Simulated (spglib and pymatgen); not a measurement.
# LaP in Fm-3m

```cif
data_La4P4
_chemical_formula_sum 'La4 P4'
_space_group_name_H-M_alt 'Fm-3m'
_space_group_IT_number 225
_space_group_name_Hall '-F 4 2 3'
_cell_length_a 6.06650
_cell_length_b 6.06650
_cell_length_c 6.06650
_cell_angle_alpha 90.000
_cell_angle_beta 90.000
_cell_angle_gamma 90.000
loop_
_atom_site_label
_atom_site_type_symbol
_atom_site_symmetry_multiplicity
_atom_site_Wyckoff_symbol
_atom_site_fract_x
_atom_site_fract_y
_atom_site_fract_z
_atom_site_occupancy
La1 La 4 a 0.00000 0.00000 0.00000 1
P1 P 4 b 0.50000 0.50000 0.50000 1
```

### Question
Do the factor-group analysis of the Γ-point phonons.

### Answer
Point group m-3m, 2 atoms in the primitive cell, 6 modes. Γ = 2T1u. Acoustic: T1u. IR active: T1u. Raman active: none. Silent: none. (Labels as in phonopy's character tables, standard setting.)

The structure is the DFT-relaxed one (GGA, GGA+U or r2SCAN) of Materials Project entry mp-2384. By spglib and pymatgen, symprec 0.01 Å.
